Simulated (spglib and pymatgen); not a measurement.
MnGa4: a form to analyse

The cell below is in an arbitrary setting: basis, origin, orientation and order of atoms are not standard.

```cif
data_Ga4Mn
_chemical_formula_sum 'Ga4 Mn1'
_space_group_name_H-M_alt 'P 1'
_space_group_IT_number 1
_cell_length_a 4.80101
_cell_length_b 5.54373
_cell_length_c 4.80101
_cell_angle_alpha 125.264
_cell_angle_beta 109.471
_cell_angle_gamma 54.736
loop_
_space_group_symop_operation_xyz
  'x, y, z'
loop_
_atom_site_label
_atom_site_type_symbol
_atom_site_fract_x
_atom_site_fract_y
_atom_site_fract_z
_atom_site_occupancy
Ga1 Ga 0.69239 0.92863 0.49467 1
Ga2 Ga 0.69239 0.42863 0.49467 1
Ga3 Ga 0.19239 0.92863 0.99467 1
Ga4 Ga 0.19239 0.42863 0.99467 1
Mn1 Mn 0.69239 0.42863 0.99467 1
```

Q: Find the space group, the conventional cell and the occupied Wyckoff positions.

A: Cubic, point group m-3m, Pearson symbol cI10; the primitive cell holds 5 atoms. Sites, in one of the equivalent choices of origin:

Space group Im-3m (No. 229); a = b = c = 5.5437 Å, α = β = γ = 90.00°

| atom | site | symmetry | x | y | z |
|---|---|---|---|---|---|
| Mn | 2a | m-3m | 0.0000 | 0.0000 | 0.0000 |
| Ga | 8c | .-3m | 0.2500 | 0.2500 | 0.2500 |

Coordinates from mp-1069288 of the Materials Project (computed, not measured). (spglib and pymatgen; tolerance 0.01 Å.)
